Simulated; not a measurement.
**Pb2C (model cell, started as antifluorite): following an unstable mode**

Which phase does Pb2C (model cell, started as antifluorite) fall into along its unstable mode, and how much energy does it gain?

Calculated with an electronic-structure code; DFT PBEsol, scalar-relativistic, plane waves, PAW.

The structure was built from a prototype and need not be the compound's stable phase.

### 1. Starting point

The structure is cubic, space group Fm-3m (No. 225). The conventional cell has a = 6.489 Å, b = 6.489 Å, c = 6.489 Å, α = 90.00°, β = 90.00°, γ = 90.00°. Nearest to C lie 8 Pb at 2.81 Å. Pb has 4 C at 2.81 Å nearest. Farther neighbours are not listed.

### 2. The dispersion

The cell comes from relaxations at this level that are not shown. Stability and thermal properties need the whole zone. Linear response on a 4×4×4 q mesh gives force constants as far as a supercell of that size would.

The input, input.yaml:

```yaml
crystal:
  lattice:
    - [0.0, 3.2445700064, 3.2445700064]
    - [3.2445700064, 0.0, 3.2445700064]
    - [3.2445700064, 3.2445700064, 0.0]
  atoms:
    - { symbol: C, position: [0.0, 0.0, 0.0] }
    - { symbol: Pb, position: [0.25, 0.25, 0.25] }
    - { symbol: Pb, position: [0.75, 0.75, 0.75] }
kpoints:
  mp_grid: { grid: [12, 12, 12] }
hamiltonian:
  xc: pbesol
scf:
  occupations: { method: methfessel_paxton, width: 0.2 }
output:
  eigenvalues: true
phonons:
  method: dfpt
  qmesh: [4, 4, 4]
  temperatures: { t_max: 1000, t_step: 50 }
  qpath:
    path:
      - [[0.0, 0.0, 0.0], [0.5, 0.0, 0.5], [0.625, 0.25, 0.625]]
      - [[0.375, 0.375, 0.75], [0.0, 0.0, 0.0], [0.5, 0.5, 0.5], [0.5, 0.25, 0.75], [0.5, 0.0, 0.5]]
    npoints: 10
```

Started as:

```console
dft run input.yaml --threads 4 --pin off --max-ram 7168MiB --backend cpu --events-out ev --progress --plain --runs-dir out
```

Numbers of over 12 decimals in the logs are rounded to 6 here.

The program printed:

```text
Warning: phonons: the dynamical matrix that this run interpolates holds no multipole term above the dipole-dipole one, and a site of this crystal is no centre of inversion, so its interpolated transverse optical and acoustic branches and sound speeds can stay off near Gamma, and the density of states and the thermodynamics with them. What a run solves at a wave vector of phonons.qpoints, Gamma apart, where the deck admits one, is free of this, and under fd what a larger phonons.supercell samples
Engine: dft, aarch64-unknown-linux-gnu
Pseudopotentials: kind: paw
Pseudopotential: C, paw, valence charge 4, recommended cutoff 420 eV (normal), C.paw
Pseudopotential: Pb, paw, valence charge 14, recommended cutoff 420 eV (normal), Pb.paw
Functional definition: PBEsol
  exchange = pbesol_x
  correlation = pbesol_c
Crystal: 3 atoms, lattice volume = 68.313 Å³
Basis set: ecut = 420 eV, 1363 PW (Γ), exchange–correlation on 64×64×64 points (8 copies of the dense FFT grid, shifted against one another)
Bands: 20, of which v1, the nominal top of the filled ones, is band 16 counted from 1 (15 counted from 0)
Symmetry: 48 space group operations
k-points: 72 of 1728
Non-local potential: C, projectors of the file, l = 0: 2, l = 1: 2, l = 2: 1
Non-local potential: Pb, projectors of the file, l = 0: 2, l = 1: 2, l = 2: 2, l = 3: 2
PAW form: soft (Blöchl's): semilocal exchange-correlation on the pseudo side does not see the compensation charge
PAW frozen core: C, regenerated for the run's functional, and the local potential with it (the file was generated under x = pbe(κ = 0.804, μ = 0.219515), c = pbe(β = 0.066725))
PAW frozen core: Pb, regenerated for the run's functional, and the local potential with it (the file was generated under x = pbe(κ = 0.804, μ = 0.219515), c = pbe(β = 0.066725))
PAW one-centre angular grid: C, 110 points (default); XC on 64 Gauss nodes
PAW one-centre angular grid: Pb, 590 points (default); XC on 64 Gauss nodes
Initial density: superposition of atomic densities (neutral atoms: chi_scale 0, normalization atom), corrected by the library's trained network
Initial wavefunctions: pseudopotential atomic-orbital guess
Functional: x = pbesol(κ = 0.804, μ = 0.123457), c = pbesol(β = 0.046)
SCF iter   1: F=—  HF=-23752.420857 eV  |F-HF|=—  |Δ(HF+E_count)|=         —  Δρ=7.97e-3  dr2=8.11e-2  ethr=1.77e-3  ⟨swp⟩=5.7  Hψ=6786  notcnv=0
preconditioner: auto → Kerker (q_TF=auto, 2.404 Å⁻¹)  [metal: Δε(μ)=0.113 eV  Ē_g=15.056 eV  σ=0.200 eV  W_gap=0.46  n_scr=14 (ndim 8)  ℏωp=25.4 eV  f_vac=0.001  D(μ)=0.38/eV (n_scr^D=0)]
SCF iter   2: F=—  HF=-23752.408895 eV  |F-HF|=—  |Δ(HF+E_count)|=   1.20e-2  S|Δr|=    0.00e0  Δρ=4.16e-3  dr2=2.28e-2  ethr=2.54e-4  ⟨swp⟩=1.0  Hψ=2017  notcnv=0
SCF iter   3: F=—  HF=-23752.405041 eV  |F-HF|=—  |Δ(HF+E_count)|=   3.85e-3  S|Δr|=    0.00e0  Δρ=4.29e-4  dr2=8.89e-5  ethr=7.11e-5  ⟨swp⟩=1.9  Hψ=1619  notcnv=0
SCF iter   4: F=—  HF=-23752.405053 eV  |F-HF|=—  |Δ(HF+E_count)|=   1.25e-5  S|Δr|=    0.00e0  Δρ=1.15e-4  dr2=7.76e-6  ethr=2.78e-7  ⟨swp⟩=3.0  Hψ=2777  notcnv=0
SCF iter   5: F=—  HF=-23752.405050 eV  |F-HF|=—  |Δ(HF+E_count)|=   3.40e-6  S|Δr|=    0.00e0  Δρ=4.15e-5  dr2=9.62e-7  ethr=2.43e-8  ⟨swp⟩=3.0  Hψ=2607  notcnv=0
SCF iter   6: F=—  HF=-23752.405051 eV  |F-HF|=—  |Δ(HF+E_count)|=   1.51e-6  S|Δr|=    0.00e0  Δρ=1.23e-5  dr2=1.26e-7  ethr=3.01e-9  ⟨swp⟩=2.0  Hψ=1616  notcnv=0
SCF iter   7: F=—  HF=-23752.405051 eV  |F-HF|=—  |Δ(HF+E_count)|=   1.09e-8  S|Δr|=    0.00e0  Δρ=4.29e-6  dr2=1.67e-8  ethr=3.94e-10  ⟨swp⟩=2.3  Hψ=2581  notcnv=0
SCF iter   8: F=—  HF=-23752.405051 eV  |F-HF|=—  |Δ(HF+E_count)|=  1.60e-10  S|Δr|=    0.00e0  Δρ=1.03e-6  dr2=6.98e-10  ethr=5.22e-11  ⟨swp⟩=2.9  Hψ=2597  notcnv=0
SCF iter   9: F=—  HF=-23752.405051 eV  |F-HF|=—  |Δ(HF+E_count)|=  1.31e-10  S|Δr|=    0.00e0  Δρ=1.77e-7  dr2=1.80e-11  ethr=2.18e-12  ⟨swp⟩=2.1  Hψ=2541  notcnv=0
SCF iter  10: F=-23752.405051 eV  HF=-23752.405051 eV  |F-HF|=7.28e-12  |Δ(HF+E_count)|=  3.64e-12  S|Δr|=    0.00e0  Δρ=2.27e-8  dr2=2.98e-13  ethr=1.00e-12  ⟨swp⟩=6.0  Hψ=6962  notcnv=0
SCF 1 converged in 10 iterations: F = -23752.405051 eV  dr2 = 2.98e-13
  greatest PAW one-centre occupation: 0.979 electrons in one spin orbital (limit 2), on the Pb atom at site 2 (counted from 0), in its partial waves of l = 2
Initial density: read from a saved state, or passed on in memory by an earlier SCF of this step, an earlier step, the calling program or the single point that the run made first
iter 1 solved again at ethr=1.19e-7 eV; its pass at ethr=3.10e-3 eV (dr2=3.82e-5 eV) is discarded
SCF iter   1: F=—  HF=-23752.405054 eV  |F-HF|=—  |Δ(HF+E_count)|=         —  Δρ=4.99e-7  dr2=9.10e-11  ethr=1.19e-7  ⟨swp⟩=3.4  Hψ=11287  notcnv=0
eigensolver tolerance schedule: the retry pair's looser diagonalisation over-reported the residual by 420380.06 of it (diagonalisation noise at an unbounded share of the residual, at the tolerance the schedule requests for it); recorded, not acted on — ethr = c·dr2/N_el stays at c = 1.0e-1
preconditioner: auto → Kerker (q_TF=auto, 2.404 Å⁻¹)  [metal: Δε(μ)=0.077 eV  Ē_g=15.030 eV  σ=0.200 eV  W_gap=0.31  n_scr=14 (ndim 8)  ℏωp=25.4 eV  f_vac=0.005  D(μ)=0.35/eV (n_scr^D=0)]
SCF iter   2: F=—  HF=-23752.405051 eV  |F-HF|=—  |Δ(HF+E_count)|=   2.33e-6  S|Δr|=    0.00e0  Δρ=2.46e-7  dr2=2.40e-11  ethr=1.00e-12  ⟨swp⟩=4.1  Hψ=4122  notcnv=0
SCF iter   3: F=—  HF=-23752.405051 eV  |F-HF|=—  |Δ(HF+E_count)|=    0.00e0  S|Δr|=    0.00e0  Δρ=1.63e-7  dr2=1.03e-11  ethr=1.00e-12  ⟨swp⟩=3.8  Hψ=4385  notcnv=0
SCF iter   4: F=-23752.405051 eV  HF=-23752.405051 eV  |F-HF|=3.64e-12  |Δ(HF+E_count)|=  3.64e-12  S|Δr|=    0.00e0  Δρ=7.68e-8  dr2=2.19e-12  ethr=1.00e-12  ⟨swp⟩=2.0  Hψ=2884  notcnv=0
SCF 2 converged in 4 iterations: F = -23752.405051 eV  dr2 = 2.19e-12
phonons: the bands overlap, so this run is a metal and interpolates without the dipole-dipole term. If the crystal is really an insulator or semiconductor, its LO-TO splitting is missing
NSCF: frozen V_eff on 72 k-points
WARN: eigensolver did not converge in 23 slots of this pass, the one above among them; of largest residual over every band (k=35): 1 band(s) unlocked (lowest unlocked band 19, counted from 0; max residual 1.63e-1 eV among the unlocked bands, 1.63e-1 eV over every band); of lowest unlocked band (k=1): band 19
NSCF: frozen V_eff on 163 k-points
DFPT response loops at q = (0, 0, 0) (fractional): preconditioner auto → Kerker (q_TF=auto, 2.404 Å⁻¹) (partly filled bands, converged f_vac=0.005); β = 1.00, the filter's whole step (`scf.mixing.beta` (0.50) is not read by the response loops under this deck's `scf.mixing.preconditioner`; to damp them name `kerker` or `kerker_dos`, under which they read `scf.mixing.beta`, and type it under 1.00, their step now; both keys bind the ground state too); Broyden in place of MSR1
NSCF: frozen V_eff on 1872 k-points
DFPT response loops at q = (0, 0, 0.25) (fractional): mixed as the last ones told, above
NSCF: frozen V_eff on 952 k-points
DFPT response loops at q = (0, 0, -0.5) (fractional): mixed as the last ones told, above
NSCF: frozen V_eff on 1020 k-points
DFPT response loops at q = (0, 0.25, 0.25) (fractional): mixed as the last ones told, above
NSCF: frozen V_eff on 3456 k-points
DFPT response loops at q = (0, 0.25, -0.5) (fractional): mixed as the last ones told, above
NSCF: frozen V_eff on 1872 k-points
DFPT response loops at q = (0, 0.25, -0.25) (fractional): mixed as the last ones told, above
NSCF: frozen V_eff on 560 k-points
DFPT response loops at q = (0, -0.5, -0.5) (fractional): mixed as the last ones told, above
NSCF: frozen V_eff on 1020 k-points
DFPT response loops at q = (0.25, -0.5, -0.25) (fractional): mixed as the last ones told, above
SCF converged after 10 iterations
Stability not checked: this state was not tested for a lower state beside it, because cold or Methfessel-Paxton smearing, or corrected tetrahedra, fill the levels in a way that the test cannot read (fill_not_monotonic; see scf.lower_state_search)
Free energy (F): -23752.405051 eV
Harris-Foulkes:  -23752.405051 eV  (|F-HF|=7.28e-12)
Internal energy: -23752.407119 eV  (E = F + TS)
E sigma→0 (E₀):  -23752.405568 eV
Entropy (-TS):   0.002067 eV (0.689 meV/atom)
Fermi energy:    10.496932 eV
--- Per-component energies (eV) ---
  E_band       = -67.249493
  E_kinetic    = 656.237020
  E_local      = -2148.413718  (includes V_loc(G=0)·N_el)
  E_nonlocal   = 731.879177
  E_hartree    = 844.775488
  E_xc         = -484.168951
  E_vxc        = -322.657220  (∫ρ·V_xc dr)
  E_paw        = -20604.103467  (= ΣΔE_a)
  E_vpaw       = -673.845797  (= ΣTr[D̂ρ^β])
  E_aug_tail   = 0.000088  (compensation charges beyond the density's cutoff)
  E_ewald      = -2748.758089
  E_core_change = 0.145334  (= ΣΔE_core)
  E_smearing   = 0.002067  (= −TS)
  E_closure    = 0.000000  (closes the sum)
  Σ components = -23752.405051   (vs F -23752.405051, Δ=0.00e0)
--- Band table (eV; the first three rows and the last of 72) ---
  k-point 0: bands = [... 12 lower, 6.0383, 9.3270, 9.3270, 9.3270, 10.2192, 10.2192, 10.2192, 15.4536]
  k-point 1: bands = [... 12 lower, 5.7539, 9.0668, 9.1577, 9.1577, 10.4358, 10.4358, 10.9415, 15.0939]
  k-point 2: bands = [... 12 lower, 5.0904, 8.8742, 8.8742, 9.1469, 10.8315, 10.8315, 11.9615, 14.7193]
  k-point 71: bands = [... 12 lower, 1.8387, 5.8992, 9.8691, 9.8691, 10.3347, 11.9346, 14.5852, 14.5852]
--- Phonons (Γ-DFPT): 2 representative perturbations + reference (Σ response iterations 6) ---
  ASR residual: 4.332e-6 → 0.000e0 eV/Å²; symmetrization residual: 4.893e-7 eV/Å²
  ASR residual per site (eV/Å²): 3.38e-6 4.33e-6 4.33e-6
  Γ frequencies (cm⁻¹): 0.00 0.00 0.00 100.35 100.35 100.35 120.98 120.98 120.98
--- Phonons (arbitrary-q DFPT): 8 irreducible q on the 4×4×4 mesh ---
  q = [0.0000, 0.0000, 0.0000] (star 1, of the zone-centre solve; hermiticity 2.45e-7, symmetrization 5.81e-12): -0.00 0.00 0.00 100.35 100.35 100.35 120.98 120.98 120.98
  q = [0.0000, 0.0000, 0.2500] (star 8, 2 solved perturbations on 936 of 1728 k-point pairs; hermiticity 3.93e-7, symmetrization 3.04e-12): 33.61 33.61 49.63 91.10 91.10 92.08 134.63 134.63 224.77
  q = [0.0000, 0.0000, -0.5000] (star 4, 2 solved perturbations on 476 of 1728 k-point pairs; hermiticity 2.66e-6, symmetrization 1.11e-6): 64.41 64.41 70.73 70.73 70.90 84.19 128.71 128.71 169.91
  q = [0.0000, 0.2500, 0.2500] (star 6, 4 solved perturbations in 1608 linear systems a pass and spin channel, the states on 510 of 1728 k-point pairs; hermiticity 1.39e-7, symmetrization 1.08e-12): -20.85 -20.85 67.54 79.20 99.49 99.49 129.20 129.20 225.07
  q = [0.0000, 0.2500, -0.5000] (star 24, 4 solved perturbations in 5328 linear systems a pass and spin channel, the states on 1728 of 1728 k-point pairs; hermiticity 1.96e-7, symmetrization 1.94e-9): 29.65 30.72 35.07 87.33 90.86 97.54 102.96 121.26 204.39
  q = [0.0000, 0.2500, -0.2500] (star 12, 4 solved perturbations in 2892 linear systems a pass and spin channel, the states on 936 of 1728 k-point pairs; hermiticity 2.62e-7, symmetrization 3.85e-13): -18.15 63.44 67.49 67.97 78.34 102.75 138.90 170.31 178.86
  q = [0.0000, -0.5000, -0.5000] (star 3, 4 solved perturbations in 886 linear systems a pass and spin channel, the states on 280 of 1728 k-point pairs; hermiticity 1.24e-7, symmetrization 7.80e-9): -24.36 5.67 5.67 59.29 59.29 100.01 100.01 110.41 230.82
  q = [0.2500, -0.5000, -0.2500] (star 6, 4 solved perturbations in 1544 linear systems a pass and spin channel, the states on 510 of 1728 k-point pairs; hermiticity 3.84e-6, symmetrization 2.68e-6): -82.11 -23.33 -8.78 69.09 69.09 107.78 112.18 177.32 177.32
  sum rule: each row above includes the acoustic sum rule's correction from the zone centre's row sums; it moved no ω² by more than (0.28 cm⁻¹)²
  mesh force constants: q→R imaginary residual 8.36e-18; ASR residual 4.332e-6 → 0.000e0 eV/Å²; symmetrization residual 3.553e-15 eV/Å²
  interpolated dispersion: 62 rows × 9 modes
  density of states and harmonic sums: on the 20×20×20 q-mesh, interpolated from the force constants of a 4×4×4 supercell (no non-analytic term)
  largest difference from the sums on the solved wave vectors: F 1.94e-2 eV, S 2.24e-5 and C_V 2.00e-6 eV/K
  zero-point energy: 0.049953 eV/cell   skipped modes (ω ≤ 0): 215, of them read as no rigid motion or as one in doubt: 212 (7.729e-1 modes/cell left out, lowest -82.11 cm⁻¹)   left out of the sums: 8.59e-2 of the cell's modes: C_V's classical limit lies that fraction below 3 k_B per atom; for a crystal, a wire or a layer, F and S can be off by more, and a phonons.interpolated_qmesh denser along its periods is the remedy for the sampling
```

The job ended after 9.4 min (4 threads of Arm Neoverse V2, shared host; peak memory 4.6 GiB; 37 min of CPU time).

In the SCF lines HF is the Harris–Foulkes energy and dr2 the Hartree energy of the density residual, in eV; the loop may stop once dr2 is under the threshold and the program's other checks hold. Hψ counts applications of the Hamiltonian.

This step gave:

* volume per atom: 22.77 Å³
* gap on the k-mesh: 0 eV
* sum-rule residual before enforcement: 4.33e-6 eV/Å²
* lowest frequency on the path: -82.11 cm⁻¹
* point group: m-3m
* highest frequency on the path or at a solved wavevector: 233.5 cm⁻¹
* highest optical mode at the zone centre (no LO-TO term): 121.0 cm⁻¹
* lowest optical zone-centre mode: 100.3 cm⁻¹
* lowest mode on the q mesh (acoustic modes at Γ apart): -82.11 cm⁻¹

Frequencies (cm⁻¹) solved at each irreducible wavevector; negative means imaginary. Frequencies by wavevector, by row:

| q in reciprocal lattice units | star | mode 1 | mode 2 | mode 3 | mode 4 | mode 5 | mode 6 | mode 7 | mode 8 | mode 9 |
| --- | --- | --- | --- | --- | --- | --- | --- | --- | --- | --- |
| 0 0 0 | 1 | 0 | 0 | 0 | 100.3 | 100.3 | 100.3 | 121 | 121 | 121 |
| 0 0 0.25 | 8 | 33.6 | 33.6 | 49.6 | 91.1 | 91.1 | 92.1 | 134.6 | 134.6 | 224.8 |
| 0 0 -0.5 | 4 | 64.4 | 64.4 | 70.7 | 70.7 | 70.9 | 84.2 | 128.7 | 128.7 | 169.9 |
| 0 0.25 0.25 | 6 | -20.9 | -20.9 | 67.5 | 79.2 | 99.5 | 99.5 | 129.2 | 129.2 | 225.1 |
| 0 0.25 -0.5 | 24 | 29.6 | 30.7 | 35.1 | 87.3 | 90.9 | 97.5 | 103 | 121.3 | 204.4 |
| 0 0.25 -0.25 | 12 | -18.1 | 63.4 | 67.5 | 68 | 78.3 | 102.8 | 138.9 | 170.3 | 178.9 |
| 0 -0.5 -0.5 | 3 | -24.4 | 5.7 | 5.7 | 59.3 | 59.3 | 100 | 100 | 110.4 | 230.8 |
| 0.25 -0.5 -0.25 | 6 | -82.1 | -23.3 | -8.8 | 69.1 | 69.1 | 107.8 | 112.2 | 177.3 | 177.3 |

Interpolated from a 4×4×4 q mesh. The phonon branches at the labelled points (cm⁻¹):

| point | branch 1 | branch 2 | branch 3 | branch 4 | branch 5 | branch 6 | branch 7 | branch 8 | branch 9 |
| --- | --- | --- | --- | --- | --- | --- | --- | --- | --- |
| Γ | 0 | 0 | 0 | 100 | 100 | 100 | 121 | 121 | 121 |
| halfway | -21 | -21 | 68 | 79 | 100 | 100 | 129 | 129 | 225 |
| X | -24 | 6 | 6 | 59 | 59 | 100 | 100 | 110 | 231 |
| halfway | -24 | 18 | 20 | 62 | 63 | 98 | 99 | 114 | 225 |
| U | -23 | 36 | 37 | 76 | 76 | 96 | 99 | 120 | 208 |
| jump to K | -23 | 36 | 37 | 76 | 76 | 96 | 99 | 120 | 208 |
| halfway | -14 | 49 | 65 | 80 | 81 | 101 | 139 | 160 | 213 |
| Γ | 0 | 0 | 0 | 100 | 100 | 100 | 121 | 121 | 121 |
| halfway | 34 | 34 | 50 | 91 | 91 | 92 | 135 | 135 | 225 |
| L | 64 | 64 | 71 | 71 | 71 | 84 | 129 | 129 | 170 |
| halfway | 32 | 34 | 58 | 72 | 82 | 99 | 108 | 162 | 167 |
| W | -82 | -23 | -9 | 69 | 69 | 108 | 112 | 177 | 177 |
| halfway | -45 | -24 | 1 | 37 | 92 | 103 | 110 | 113 | 218 |
| X | -24 | 6 | 6 | 59 | 59 | 100 | 100 | 110 | 231 |

The phonon branches as a text plot (rows in cm⁻¹):

```
    227 |      *********                    **                ***
    214 |    **         ***     **         *  *              *
    201 |                  *   *  **           *            *
    187 |   *               *             *                *
    174 |                    **     *           ***    ****
    161 |  *                   **        *         *****   *
    148 |                   *    ***                *
    135 | ******             *****  **  *  *********        *
    122 |**             *****     *********       ***        *
    109 |       * ******   * ***                     ************
     95 |********************   **************      ****      ***
     82 |   ****  **      ***** **           **********     **
     69 |    ***    *  ***  *****              *************   *
     56 |   *   *    ***    *  * *          ***** **  *     *   *
     43 |        *        **    ****       * **     ** *     * *
     30 |  *            ***       ***     ***         **      *
     17 | *       **   *            **  ***            **      *
      3 |*           **               ***               *     ***
    -10 | ***       *           ******                   *****
    -23 |    *******************                         ********
    -36 |                                               *
    -49 |
    -62 |                                                    *
    -76 |                                                ****
         Γ           X  U|K            Γ         L        W     X
```

Symmetry leaves 8 wavevectors to solve. The lowest mode among them, the acoustic zeros apart, lies at q = (0.25, -0.5, -0.25) and is imaginary, 82.1i cm⁻¹, so the energy falls along it.

### 3. The mode frozen in, largest atomic shift 0 Å

The mode followed lies at q = (0.25, -0.5, -0.25) with frequency 82.1i cm⁻¹, the softest among the wavevectors solved. At small amplitude the distorted cell has space group no. 141 by a symmetry search on the positions. The undistorted cell that holds it gives the zero of energy on the same k mesh.

System of this step: Pb2C (model cell, started as antifluorite). Symmetry: Fm-3m, No. 225, cubic system. The conventional cell has a = 6.489 Å, b = 6.489 Å, c = 6.489 Å, α = 90.00°, β = 90.00°, γ = 90.00°. Nearest to C lie 8 Pb at 2.81 Å. Pb has 4 C at 2.81 Å nearest. Farther neighbours are not listed.

The input, input.yaml:

```yaml
crystal:
  lattice:
    - [0.0, 0.0, -6.4891400128]
    - [6.4891400128, 0.0, 0.0]
    - [3.2445700064, -6.4891400128, -3.2445700064]
  atoms:
    - { symbol: C, position: [0.5, 0.5, 0.0] }
    - { symbol: C, position: [0.0, 0.0, 0.0] }
    - { symbol: C, position: [0.25, 0.75, 0.5] }
    - { symbol: C, position: [0.75, 0.25, 0.5] }
    - { symbol: Pb, position: [0.625, 0.625, 0.25] }
    - { symbol: Pb, position: [0.125, 0.125, 0.25] }
    - { symbol: Pb, position: [0.375, 0.875, 0.75] }
    - { symbol: Pb, position: [0.875, 0.375, 0.75] }
    - { symbol: Pb, position: [0.375, 0.375, 0.75] }
    - { symbol: Pb, position: [0.875, 0.875, 0.75] }
    - { symbol: Pb, position: [0.125, 0.625, 0.25] }
    - { symbol: Pb, position: [0.625, 0.125, 0.25] }
kpoints:
  mp_grid: { grid: [6, 6, 6] }
hamiltonian:
  xc: pbesol
scf:
  occupations: { method: methfessel_paxton, width: 0.2 }
output:
  forces: true
  stress: true
  eigenvalues: true
```

The program printed:

```text
[...]
Crystal: 12 atoms, lattice volume = 273.251 Å³
Basis set: ecut = 420 eV, 5397 PW (Γ), exchange–correlation on 90×90×108 points (8 copies of the dense FFT grid, shifted against one another)
Bands: 77, of which v1, the nominal top of the filled ones, is band 64 counted from 1 (63 counted from 0)
Symmetry: 64 space group operations
[...]
k-points: 30 of 216
[...]
k-point 0: bands = [... 60 lower, 9.8678, 9.8678, 9.8678, 9.8678, 10.2189, 10.2189, 10.2210, 10.3337, ... 9 higher]
  k-point 1: bands = [... 60 lower, 8.8395, 9.4059, 9.7590, 9.7590, 10.7104, 10.7104, 10.8397, 11.0592, ... 9 higher]
  k-point 2: bands = [... 60 lower, 8.9411, 8.9411, 9.1569, 9.5733, 11.4658, 11.4658, 11.7330, 11.7655, ... 9 higher]
  k-point 29: bands = [... 60 lower, 9.7988, 9.7988, 10.0931, 10.0931, 11.5967, 11.5967, 11.9016, 11.9016, ... 9 higher]
[key lines of the parts left out:]
SCF converged after 7 iterations
Free energy (F): -95009.627359 eV
Fermi energy:    10.575974 eV
P = ⅓ Tr σ = 0.0002 GPa (0.002 kbar)
```

It took 7.7 s on 4 threads; peak memory 1 GiB; 28 s of CPU time.

Numbers from this step:

```
pressure                         : 2.07e-4 GPa
energy from the undistorted cell : 0 meV/atom
```

The run ends at a pressure of 0.00 GPa.

(Part 1 of 2 ends here.)

[Logs are printed without paths, hosts, clocks, repeated set-up lines and the standing remarks that a program may print on its own settings, such as how far it seeks lower states.]

[Hosts, paths, dates, database ids (printed as entryN), source tags and the programs' standing remarks are cut or masked in the printed files.]
